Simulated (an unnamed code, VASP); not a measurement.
# Si4NiPt3 (random alloy of the MnP-type NiSi-PtSi line, x = 0.75) in two plane-wave programs

Wanted: the spread between two codes on one cell, functional and k mesh. Of the first pair: The structure shown is the start of the unnamed-code relaxation below; VASP solves that cell, so the two are compared at the walk's first step.

Program: the unnamed code. Level of theory: plane waves, with VASP 6.6.1 beside it; PBE. Results are calculated unless marked as measured.

## 1. The starting structure

The cell holds 64 atoms: 8 Ni, 24 Pt and 32 Si. Cell: a = 11.085 Å, b = 7.120 Å, c = 11.815 Å, α = 90.0°, β = 90.0°, γ = 90.0°. It derives from SiNi (MnP-type NiSi-PtSi), repeated 2×2×2. MnP-type NiSi-PtSi: 64 atoms, 24 of 32 Ni sites given to Pt at random, cell and internal coordinates interpolated linearly between the end members (Vegard's rule); (so at first; earlier steps may have moved the atoms), displaced by a Gaussian of 0.02 A. Lattice constants are starting values near those of PBE.

## 2. The unnamed code: relaxation, PBE

The unnamed code runs on its default PAW (the set named soft_2) files.

The two programs are compared at the cell with which this relaxation starts, whose forces are those of its first step.

File input.yaml:

```yaml
crystal:
  lattice:
    - [11.085, 0.0, 0.0]
    - [0.0, 7.12, 0.0]
    - [0.0, 0.0, 11.815]
  atoms:
    - { symbol: Ni, position: [0.00683, 0.12328, 0.09286] }
    - { symbol: Pt, position: [0.24416, 0.37743, 0.33985] }
    - { symbol: Pt, position: [0.49925, 0.37286, 0.40679] }
    - { symbol: Ni, position: [0.25345, 0.12911, 0.15276] }
    - { symbol: Si, position: [0.08892, 0.12392, 0.29522] }
    - { symbol: Si, position: [0.15852, 0.37452, 0.04181] }
    - { symbol: Si, position: [0.41058, 0.37664, 0.20484] }
    - { symbol: Si, position: [0.34157, 0.12753, 0.45755] }
    - { symbol: Ni, position: [0.00553, 0.12308, 0.59354] }
    - { symbol: Pt, position: [0.24441, 0.37425, 0.84465] }
    - { symbol: Ni, position: [0.49485, 0.37389, 0.90509] }
    - { symbol: Pt, position: [0.25238, 0.12311, 0.65623] }
    - { symbol: Si, position: [0.08748, 0.12566, 0.79611] }
    - { symbol: Si, position: [0.16184, 0.37446, 0.5418] }
    - { symbol: Si, position: [0.40915, 0.37975, 0.70679] }
    - { symbol: Si, position: [0.33835, 0.12554, 0.96026] }
    - { symbol: Pt, position: [0.00412, 0.62673, 0.09426] }
    - { symbol: Ni, position: [0.24546, 0.87179, 0.34316] }
    - { symbol: Pt, position: [0.49572, 0.87665, 0.40767] }
    - { symbol: Pt, position: [0.25558, 0.6258, 0.15775] }
    - { symbol: Si, position: [0.08814, 0.62852, 0.29417] }
    - { symbol: Si, position: [0.15996, 0.87637, 0.04317] }
    - { symbol: Si, position: [0.41254, 0.87927, 0.2104] }
    - { symbol: Si, position: [0.33698, 0.62094, 0.45585] }
    - { symbol: Pt, position: [0.00419, 0.62746, 0.59428] }
    - { symbol: Pt, position: [0.24245, 0.87414, 0.84515] }
    - { symbol: Ni, position: [0.49652, 0.87714, 0.90587] }
    - { symbol: Pt, position: [0.25354, 0.62552, 0.65694] }
    - { symbol: Si, position: [0.08986, 0.62533, 0.79216] }
    - { symbol: Si, position: [0.16118, 0.87534, 0.54521] }
    - { symbol: Si, position: [0.41266, 0.87552, 0.70606] }
    - { symbol: Si, position: [0.33835, 0.62619, 0.95683] }
    - { symbol: Pt, position: [0.50328, 0.12512, 0.0927] }
    - { symbol: Pt, position: [0.74736, 0.37374, 0.34582] }
    - { symbol: Pt, position: [0.99683, 0.37667, 0.4044] }
    - { symbol: Pt, position: [0.75421, 0.12708, 0.15464] }
    - { symbol: Si, position: [0.58902, 0.12509, 0.29098] }
    - { symbol: Si, position: [0.66107, 0.37738, 0.04185] }
    - { symbol: Si, position: [0.91113, 0.37131, 0.20663] }
    - { symbol: Si, position: [0.83658, 0.12815, 0.45739] }
    - { symbol: Pt, position: [0.50386, 0.12282, 0.59591] }
    - { symbol: Pt, position: [0.74965, 0.36978, 0.84584] }
    - { symbol: Pt, position: [0.99904, 0.37595, 0.90422] }
    - { symbol: Pt, position: [0.75546, 0.12449, 0.65523] }
    - { symbol: Si, position: [0.58728, 0.12655, 0.79464] }
    - { symbol: Si, position: [0.65938, 0.37646, 0.54136] }
    - { symbol: Si, position: [0.91195, 0.37513, 0.70638] }
    - { symbol: Si, position: [0.83932, 0.12744, 0.95797] }
    - { symbol: Ni, position: [0.50486, 0.62539, 0.09388] }
    - { symbol: Ni, position: [0.74722, 0.87565, 0.34491] }
    - { symbol: Pt, position: [0.99554, 0.86816, 0.40801] }
    - { symbol: Pt, position: [0.75785, 0.62624, 0.15608] }
    - { symbol: Si, position: [0.58925, 0.62467, 0.29333] }
    - { symbol: Si, position: [0.65848, 0.87355, 0.04161] }
    - { symbol: Si, position: [0.91095, 0.87417, 0.20754] }
    - { symbol: Si, position: [0.83918, 0.62777, 0.45706] }
    - { symbol: Pt, position: [0.50785, 0.61967, 0.59265] }
    - { symbol: Pt, position: [0.74773, 0.8821, 0.84333] }
    - { symbol: Pt, position: [0.99618, 0.87436, 0.9085] }
    - { symbol: Pt, position: [0.75338, 0.62691, 0.65571] }
    - { symbol: Si, position: [0.5872, 0.62588, 0.79415] }
    - { symbol: Si, position: [0.66283, 0.87469, 0.54225] }
    - { symbol: Si, position: [0.91152, 0.87568, 0.70718] }
    - { symbol: Si, position: [0.83937, 0.62826, 0.95733] }
kpoints:
  mp_grid: { grid: [2, 3, 2] }
hamiltonian:
  xc: pbe
scf:
  occupations: { method: fermi_dirac, width: 0.1 }
output:
  forces: true
relax:
  f_tol: 0.04
  max_steps: 150
  cell: {}
```

Started as:

```
dft run input.yaml --threads 6 --pin off --max-ram 102400MiB --backend cuda --events-out ev --progress --plain --runs-dir out
```

Numbers of over 12 decimals in the logs are rounded to 6 here.

Output:

```text
Engine: dft, x86_64-unknown-linux-gnu
Pseudopotentials: kind: paw
Pseudopotential: Ni, paw, valence charge 18, recommended cutoff 420 eV (normal), Ni.paw
Pseudopotential: Pt, paw, valence charge 18, recommended cutoff 420 eV (normal), Pt.paw
Pseudopotential: Si, paw, valence charge 4, recommended cutoff 420 eV (normal), Si.paw
Functional definition: PBE
  parameter kappa = 0.804
  parameter beta = 0.066725
  exchange = pbe_x(kappa = kappa, mu = beta*pi^2/3)
  correlation = pbe_c(beta = beta)
concurrent solve slots: 4 of 6 are kept, ahead of what memory takes: no pass of the eigensolver takes more rounds on 4
device memory: the entry about to start is reckoned to put 15.6 GiB on a device that reports 78.6 GiB free
GPU FFT provider: cuFFT
GPU libraries: cuBLAS 13.8.2, cuFFT 12.4.0, cuSOLVER 12.3.4
Crystal: 64 atoms, lattice volume = 932.501 Å³
Basis set: ecut = 420 eV, 18161 PW (Γ), exchange–correlation on 150×96×160 points (8 copies of the dense FFT grid, shifted against one another)
Bands: 423, of which v1, the nominal top of the filled ones, is band 352 counted from 1 (351 counted from 0)
Symmetry: 1 space group operations
Space group: P1 (ITA 1), of the structure as read, at distance tolerance 9.8e-5 Å
k-points: 8 of 12 (time reversal used)
Non-local potential: Ni, projectors of the file, l = 0: 3, l = 1: 2, l = 2: 3, l = 3: 1
Non-local potential: Pt, projectors of the file, l = 0: 3, l = 1: 2, l = 2: 2, l = 3: 1
Non-local potential: Si, projectors of the file, l = 0: 2, l = 1: 2, l = 2: 2
PAW form: soft (Blöchl's): semilocal exchange-correlation on the pseudo side does not see the compensation charge
PAW one-centre angular grid: Ni, 590 points (default); XC on 64 Gauss nodes
PAW one-centre angular grid: Pt, 590 points (default); XC on 64 Gauss nodes
PAW one-centre angular grid: Si, 110 points (default); XC on 64 Gauss nodes
Initial density: superposition of atomic densities (neutral atoms: chi_scale 0, normalization atom), corrected by the library's trained network
Initial wavefunctions: pseudopotential atomic-orbital guess
GPU buffer pool allocated for 288000 grid points (all kernels)
GPU transforms: local potential and band sums: pruned to the plane-wave sphere, on 75×48×80
Functional: x = pbe(κ = 0.804, μ = 0.219515), c = pbe(β = 0.066725)
SCF iter   1: F=—  HF=-367653.881751 eV  |F-HF|=—  |Δ(HF+E_count)|=         —  Δρ=4.65e-3  dr2=1.39e-1  ethr=1.77e-3  ⟨swp⟩=5.6  Hψ=12603  notcnv=0  defer=104
preconditioner: auto → Kerker (q_TF=auto, 2.603 Å⁻¹)  [metal: Δε(μ)=0.024 eV  Ē_g=7.698 eV  σ=0.100 eV  W_gap=0.06  n_scr=272 (ndim 8)  ℏωp=25.7 eV  f_vac=0.000  D(μ)=14.51/eV (n_scr^D=68)]
SCF iter   2: F=—  HF=-367653.889736 eV  |F-HF|=—  |Δ(HF+E_count)|=   7.99e-3  Δρ=2.13e-3  dr2=3.41e-2  ethr=1.97e-5  ⟨swp⟩=2.0  Hψ=5464  notcnv=0  defer=122
SCF iter   3: F=—  HF=-367653.898894 eV  |F-HF|=—  |Δ(HF+E_count)|=   9.16e-3  Δρ=8.15e-4  dr2=9.50e-3  ethr=4.85e-6  ⟨swp⟩=2.0  Hψ=5647  notcnv=0  defer=122
SCF iter   4: F=—  HF=-367653.903337 eV  |F-HF|=—  |Δ(HF+E_count)|=   4.44e-3  Δρ=1.49e-4  dr2=1.15e-3  ethr=1.35e-6  ⟨swp⟩=1.0  Hψ=3175  notcnv=0  defer=122
SCF iter   5: F=—  HF=-367653.893821 eV  |F-HF|=—  |Δ(HF+E_count)|=   9.52e-3  Δρ=6.31e-5  dr2=1.64e-4  ethr=1.64e-7  ⟨swp⟩=1.6  Hψ=3193  notcnv=0  defer=122
SCF iter   6: F=—  HF=-367653.893820 eV  |F-HF|=—  |Δ(HF+E_count)|=   1.15e-6  Δρ=3.87e-5  dr2=2.88e-5  ethr=2.33e-8  ⟨swp⟩=2.0  Hψ=3374  notcnv=0  defer=122
SCF iter   7: F=—  HF=-367653.900611 eV  |F-HF|=—  |Δ(HF+E_count)|=   6.79e-3  Δρ=1.96e-5  dr2=3.29e-6  ethr=4.10e-9  ⟨swp⟩=2.0  Hψ=3917  notcnv=0  defer=122
SCF iter   8: F=—  HF=-367653.900611 eV  |F-HF|=—  |Δ(HF+E_count)|=   2.36e-7  Δρ=5.04e-6  dr2=4.55e-7  ethr=4.68e-10  ⟨swp⟩=2.1  Hψ=5993  notcnv=0  defer=122
SCF iter   9: F=-367653.900611 eV  HF=-367653.900611 eV  |F-HF|=4.41e-8  |Δ(HF+E_count)|=   1.82e-8  Δρ=1.76e-6  dr2=5.21e-8  ethr=1.42e-11  ⟨swp⟩=4.0  Hψ=9110  notcnv=0
SCF 1 converged in 9 iterations: F = -367653.900611 eV  dr2 = 5.21e-8
  greatest PAW one-centre occupation: 1.001 electrons in one spin orbital (limit 2), on the Ni atom at site 8 (counted from 0), in its partial waves of l = 1
relax step   1: F+E_penalty+E_count = -367653.90061074 eV  Δ(F+E_penalty+E_count) = +0.000e0 eV  max|allowed force component| = 1.381e0 eV/Å  Δτ_max = 0.0000 Å  P = +1.343 GPa  Ω = 932.501 Å³  (9 SCF iters, dr2 threshold 1.00e-7 eV, accepted)
concurrent solve slots: 4 of 6 are kept, ahead of what memory takes: no pass of the eigensolver takes more rounds on 4
device memory: the entry about to start is reckoned to put 14.7 GiB (of the 15.6 GiB reckoned in all, the device holds 0.9 GiB already) on a device that reports 77.6 GiB free
GPU FFT provider: cuFFT
GPU libraries: cuBLAS 13.8.2, cuFFT 12.4.0, cuSOLVER 12.3.4
Crystal: 64 atoms, lattice volume = 948.817 Å³
[...]
--- Relaxed structure (6 steps of the walk, 6 accepted, 2 SCFs on fresh bases) ---
  F+E_penalty+E_count = -367656.36387611 eV   max|allowed force component| = 3.379e-3 eV/Å   (the final SCF, on the basis selected at the relaxed cell)
  cell:  # Å, volume = 935.6851 Å³
    - [11.075963, -0.00273626, 0.00683309]
    - [-0.00175752, 7.108495, -0.00340547]
    - [0.00728308, -0.00565107, 11.884224]
  atoms:
    - { symbol: Ni, position: [0.00548724, 0.122734, 0.097854] }
    - { symbol: Pt, position: [0.251724, 0.369760, 0.343084] }
    - { symbol: Pt, position: [0.501173, 0.375701, 0.401731] }
    - { symbol: Ni, position: [0.253083, 0.123213, 0.154735] }
    - { symbol: Si, position: [0.093827, 0.121740, 0.278949] }
    - { symbol: Si, position: [0.162720, 0.360235, 0.046985] }
    - { symbol: Si, position: [0.413261, 0.385456, 0.202825] }
    - { symbol: Si, position: [0.337487, 0.113573, 0.453959] }
    - { symbol: Ni, position: [-0.0010963, 0.124422, 0.595714] }
    - { symbol: Pt, position: [0.255847, 0.376227, 0.848628] }
    - { symbol: Ni, position: [0.499768, 0.377944, 0.905358] }
    - { symbol: Pt, position: [0.246766, 0.121951, 0.652019] }
    - { symbol: Si, position: [0.082449, 0.123820, 0.781898] }
    - { symbol: Si, position: [0.159230, 0.370876, 0.543117] }
    - { symbol: Si, position: [0.418612, 0.374071, 0.716388] }
    - { symbol: Si, position: [0.335786, 0.125568, 0.964407] }
    - { symbol: Pt, position: [-0.001107, 0.624490, 0.100091] }
    - { symbol: Ni, position: [0.248682, 0.876466, 0.342261] }
    - { symbol: Pt, position: [0.499371, 0.871396, 0.398942] }
    - { symbol: Pt, position: [0.252742, 0.627717, 0.151880] }
    - { symbol: Si, position: [0.092074, 0.626794, 0.294024] }
    - { symbol: Si, position: [0.162369, 0.889931, 0.047646] }
    - { symbol: Si, position: [0.405183, 0.870797, 0.205765] }
    - { symbol: Si, position: [0.334471, 0.633941, 0.455623] }
    - { symbol: Pt, position: [-0.00389043, 0.626828, 0.598629] }
    - { symbol: Pt, position: [0.254576, 0.874000, 0.849491] }
    - { symbol: Ni, position: [0.499029, 0.873613, 0.906643] }
    - { symbol: Pt, position: [0.247247, 0.625216, 0.653264] }
    - { symbol: Si, position: [0.089426, 0.625497, 0.795646] }
    - { symbol: Si, position: [0.166339, 0.875741, 0.532405] }
    - { symbol: Si, position: [0.419237, 0.876029, 0.719001] }
    - { symbol: Si, position: [0.351598, 0.625461, 0.958778] }
    - { symbol: Pt, position: [0.497018, 0.125532, 0.094736] }
    - { symbol: Pt, position: [0.753399, 0.378186, 0.346942] }
    - { symbol: Pt, position: [1.002301, 0.366564, 0.405860] }
    - { symbol: Pt, position: [0.751962, 0.124026, 0.154196] }
    - { symbol: Si, position: [0.591558, 0.122271, 0.292477] }
    - { symbol: Si, position: [0.652054, 0.379904, 0.040435] }
    - { symbol: Si, position: [0.917019, 0.361791, 0.207201] }
    - { symbol: Si, position: [0.841168, 0.118439, 0.459718] }
    - { symbol: Pt, position: [0.498213, 0.123511, 0.595543] }
    - { symbol: Pt, position: [0.747452, 0.374430, 0.849192] }
    - { symbol: Pt, position: [1.002452, 0.367851, 0.907424] }
    - { symbol: Pt, position: [0.749944, 0.124519, 0.653109] }
    - { symbol: Si, position: [0.583698, 0.125068, 0.798791] }
    - { symbol: Si, position: [0.660293, 0.376692, 0.541249] }
    - { symbol: Si, position: [0.911347, 0.364845, 0.706687] }
    - { symbol: Si, position: [0.842679, 0.126341, 0.965572] }
    - { symbol: Ni, position: [0.501391, 0.627924, 0.091840] }
    - { symbol: Ni, position: [0.751680, 0.880196, 0.345386] }
    - { symbol: Pt, position: [1.001150, 0.882375, 0.402669] }
    - { symbol: Pt, position: [0.746244, 0.631417, 0.153803] }
    - { symbol: Si, position: [0.581272, 0.625504, 0.280589] }
    - { symbol: Si, position: [0.651506, 0.873890, 0.040125] }
    - { symbol: Si, position: [0.909400, 0.884973, 0.209325] }
    - { symbol: Si, position: [0.837559, 0.638842, 0.454978] }
    - { symbol: Pt, position: [0.496906, 0.626017, 0.596423] }
    - { symbol: Pt, position: [0.746714, 0.878439, 0.849627] }
    - { symbol: Pt, position: [1.001363, 0.881248, 0.908927] }
    - { symbol: Pt, position: [0.746042, 0.627870, 0.654956] }
    - { symbol: Si, position: [0.584505, 0.626498, 0.799367] }
    - { symbol: Si, position: [0.666211, 0.875070, 0.530815] }
    - { symbol: Si, position: [0.912324, 0.886474, 0.709012] }
    - { symbol: Si, position: [0.839032, 0.626138, 0.959846] }
```

Wall time 25 s (1 × NVIDIA H100 80GB HBM3 with 6 threads of AMD EPYC 7R13 (Zen 3), shared host); peak memory 1.4 GiB.

The column dr2 measures how far the density is from self-consistency, as an energy; F and HF (Harris–Foulkes) agree once it is small.

(Part 1 of 2 ends here.)

[Lines on the potential files, build, host, timing and source positions are cut from VASP's logs without a mark.]

[Logs are printed without paths, hosts, clocks, repeated set-up lines and the standing remarks that a program may print on its own settings, such as how far it seeks lower states.]

[Hosts, paths, dates, database ids (printed as entryN), source tags and the programs' standing remarks are cut or masked in the printed files.]

[VASP runs that did not converge can be left out without a line of their own.]
